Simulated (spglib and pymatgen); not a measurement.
```cif
data_FeTe2Zr6
_chemical_formula_sum 'Zr6 Fe1 Te2'
_space_group_name_H-M_alt 'P-62m'
_space_group_IT_number 189
_space_group_name_Hall 'P -6 -2'
_cell_length_a 7.81437
_cell_length_b 7.81437
_cell_length_c 3.62729
_cell_angle_alpha 90.000
_cell_angle_beta 90.000
_cell_angle_gamma 120.000
loop_
_atom_site_label
_atom_site_type_symbol
_atom_site_symmetry_multiplicity
_atom_site_Wyckoff_symbol
_atom_site_fract_x
_atom_site_fract_y
_atom_site_fract_z
_atom_site_occupancy
Zr1 Zr 3 g 0.75835 0.75835 0.50000 1
Zr2 Zr 3 f 0.00000 0.59623 0.00000 1
Fe1 Fe 1 a 0.00000 0.00000 0.00000 1
Te1 Te 2 d 0.33333 0.66667 0.50000 1
```

Task: List the strongest reflections for Ag Kα radiation (λ = 0.560885 Å).

Result: Simulated powder pattern, Ag Kα, λ = 0.560885 Å (kinematic, ideal powder, no thermal factors, no anomalous dispersion; the 30 strongest lines at most, above 1 %, up to 2θ = 30°):

```
2θ (°)  I/Imax (%)         hkl
------  ----------  ----------
8.23           7.8  (1 1 -2 0)
8.87           6.8      (0001)
12.11          100  (1 1 -2 1)
12.59           66  (2 1 -3 0)
13.02           84  (2 0 -2 1)
14.28           45  (3 0 -3 0)
15.42           42  (2 1 -3 1)
16.51          7.7  (2 2 -4 0)
17.19          9.6  (3 1 -4 0)
17.79           24      (0002)
19.37           15  (3 1 -4 1)
21.85           29  (2 1 -3 2)
21.89           14  (4 1 -5 0)
22.66           37  (3 2 -5 1)
22.89           23  (3 0 -3 2)
23.66           22  (4 1 -5 1)
23.92          4.8  (5 0 -5 0)
24.36          4.8  (2 2 -4 2)
24.83          6.5  (3 1 -4 2)
24.87          5.0  (3 3 -6 0)
25.33          6.6  (4 2 -6 0)
25.55          6.4  (5 0 -5 1)
26.89          8.2  (4 2 -6 1)
28.10          9.0  (1 1 -2 3)
28.17          5.6  (5 1 -6 1)
28.35           12  (4 1 -5 2)
28.52          8.3  (2 0 -2 3)
29.73          5.6  (2 1 -3 3)
29.97          4.7  (5 0 -5 2)
30.00          6.4  (5 2 -7 0)
```

The structure is the DFT-relaxed one (GGA, GGA+U or r2SCAN) of Materials Project entry mp-9381. Worked out with spglib and pymatgen to 0.01 Å.
